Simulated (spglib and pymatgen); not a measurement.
**Ba$_{4}$Br$_{6}$O structure problem**

Space group P6₃mc (No. 186); a = b = 10.452 Å, c = 7.991 Å, α = β = 90.00°, γ = 120.00°

```json
[
 {"atom": "Ba", "site": "6c", "symmetry": ".m.", "x": "0.1990", "y": "0.3980", "z": "0.0004"},
 {"atom": "Ba", "site": "2b", "symmetry": "3m.", "x": "0.3333", "y": "0.6667", "z": "0.4191"},
 {"atom": "Br", "site": "6c", "symmetry": ".m.", "x": "0.1425", "y": "0.2851", "z": "0.3932"},
 {"atom": "Br", "site": "6c", "symmetry": ".m.", "x": "0.5307", "y": "0.0614", "z": "0.2086"},
 {"atom": "O", "site": "2b", "symmetry": "3m.", "x": "0.3333", "y": "0.6667", "z": "0.1000"}
]
```

Task: Which reflections appear in the electron diffraction pattern down [100]?

Result: one of each Friedel pair, out to 0.39 1/Å (kinematic intensities, thin crystal, no double diffraction; above 0.5 % of the strongest):

```
hkl     g (1/Å)  d (Å)  I (%)
------  -------  -----  -----
010       0.110  9.051     15
011       0.167  5.991    3.9
0 1 -1    0.167  5.991    3.9
020       0.221  4.526     21
002       0.250  3.996     96
021       0.254  3.938     35
0 2 -1    0.254  3.938     35
012       0.274  3.655    3.4
0 1 -2    0.274  3.655    3.4
030       0.331  3.017     19
022       0.334  2.995    100
0 2 -2    0.334  2.995    100
031       0.354  2.823     70
0 3 -1    0.354  2.823     70
013       0.391  2.555     33
0 1 -3    0.391  2.555     33
```

The structure is the DFT-relaxed one (GGA, GGA+U or r2SCAN) of Materials Project entry mp-555218. Worked out with spglib and pymatgen to 0.01 Å.
